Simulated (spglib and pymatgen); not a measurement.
Simulated powder pattern, Cu Kα, λ = 1.54184 Å (kinematic, ideal powder, no thermal factors, no anomalous dispersion; the 14 strongest lines at most, above 1 %, up to 2θ = 90°):

| 2θ (°) | I/Imax (%) |
|---|---|
| 21.29 | 42 |
| 24.96 | 89 |
| 24.98 | 100 |
| 26.01 | 41 |
| 26.75 | 59 |
| 27.01 | 61 |
| 29.80 | 80 |
| 30.29 | 65 |
| 30.93 | 99 |
| 31.57 | 58 |
| 32.41 | 41 |
| 32.42 | 63 |
| 34.42 | 48 |
| 38.38 | 56 |

**Question.** Pick the candidate that matches the pattern.
(A) Co2PS3, P2₁ (No. 4), a = 5.4313 Å, b = 5.4637 Å, c = 5.4843 Å, α = γ = 90.00°, β = 90.34°
(B) Tl3PS4, Pnma (No. 62), a = 8.9215 Å, b = 10.9217 Å, c = 9.1127 Å, α = β = γ = 90.00°
(C) Rb3SbS4, Pnma (No. 62), a = 9.6199 Å, b = 11.1960 Å, c = 9.9153 Å, α = β = γ = 90.00°
(D) Rb3PS4, Pnma (No. 62), a = 9.3309 Å, b = 11.0483 Å, c = 9.3442 Å, α = β = γ = 90.00°

**Answer.** D, Rb3PS4, Pnma (No. 62), a = 9.3309 Å, b = 11.0483 Å, c = 9.3442 Å, α = β = γ = 90.00°

Other candidates: Co2PS3, DFT-relaxed, Materials Project mp-1226453; Rb3SbS4, DFT-relaxed, Materials Project mp-17154; Tl3PS4, DFT-relaxed, Materials Project mp-16848.

The structure is the DFT-relaxed one (GGA, GGA+U or r2SCAN) of Materials Project entry mp-16863. Analysis: spglib and pymatgen, 0.01 Å.
